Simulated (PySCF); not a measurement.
Gas-phase reaction: 4 CH3SiH + CH2F2 + C3H8 = 4 CH3SiH2 + 2 CH2CHF

Energies from PySCF, thermal terms from the rigid-rotor harmonic-oscillator model, ideal gas at 1 bar. † marks an energy on the PBE0/def2-TZVP geometry and frequencies. MP2 freezes the core. Open shells (unrestricted): CH3SiH2 (multiplicity 2); the rest are closed-shell singlets. B3LYP is the form with VWN-RPA correlation. CH3SiH, CH3SiH2: computed as isolated molecules; such fragments, hydroxides, amides, oligomers or adducts are transient or little studied in the gas. MP2 isn't extrapolated to the basis-set limit.

B3LYP/def2-TZVP† gives ΔH°(298 K) = -27 kJ.

Q: What do MP2/def2-TZVPP†, M06-2X/def2-TZVP†, LDA/def2-TZVP† give?

A: MP2/def2-TZVPP†: -31 kJ; M06-2X/def2-TZVP†: -4 kJ; LDA/def2-TZVP†: -10 kJ. For scale, ΔH°(298 K) is -27 kJ at this level, 39 kJ at ωB97M-V/def2-TZVP†, and runs from -150 to 126 kJ over the 20 levels computed.
